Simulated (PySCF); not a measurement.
Gas-phase reaction: BCl + Cl → BCl2

Method: PySCF energies (xtb for GFN2) plus ideal-gas RRHO corrections (1 bar). 'Table' is the NASA 1993 thermochemical table (part measured, part estimated). After a fit of one offset per element over all species, the range-separated, M06-2X, PBE0/def2-QZVP and CCSD(T)/def2-TZVPP enthalpies, where run, lie to one side of the table for BCl (+35 kJ/mol), BCl2 (+48 kJ/mol): a fault of the table's entry, another state or a shared error of the levels is possible; this was not checked at source. † marks an energy on the PBE0/def2-TZVP geometry and frequencies; other levels use their own. MP2 freezes the core. Open shells (unrestricted): Cl (multiplicity 2, electronic degeneracy 6), BCl2 (multiplicity 2); the rest are closed-shell singlets. GFN2 has no spin-polarisation term. Spin-orbit splitting is ignored; it lowers the true energy and changes the entropy of Cl. MP2 isn't extrapolated to the basis-set limit; its ΔH°(298 K) is -352.9 kJ in def2-SVP and -359.7 kJ in def2-TZVPP. The harmonic model lacks anharmonicity and excited electronic states, which grow with temperature; levels with a mode under 35 cm⁻¹ are left out. The table's entry may be an old estimate for BCl, BCl2 (not checked at source).

| level | ΔH°(298 K), kJ | minus table | ΔG°(1400 K), kJ |
|---|---|---|---|
| table | -342.2 | - | -189.8 |
| GFN2-xTB | -322.1 | 20.1 | -168.5 |
| HF/def2-TZVP† | -284.4 | 57.8 | -124.8 |
| M06-2X/def2-TZVP† | -352.6 | -10.4 | -193.1 |
| MP2/def2-SVP† | -352.9 | -10.7 | -193.3 |
| MP2/def2-TZVPP† | -359.7 | -17.5 | -200.1 |
| PBE/def2-TZVP† | -372.6 | -30.4 | -213.0 |
| PBE0/def2-QZVP† | -368.8 | -26.6 | -209.2 |
| PBE0/def2-SVP† | -378.0 | -35.8 | -218.4 |
| PBE0/def2-TZVP | -369.1 | -26.9 | -209.5 |
| r2SCAN/def2-TZVP† | -383.6 | -41.4 | -224.0 |
| ωB97X-V/def2-TZVP† | -346.7 | -4.5 | -187.1 |
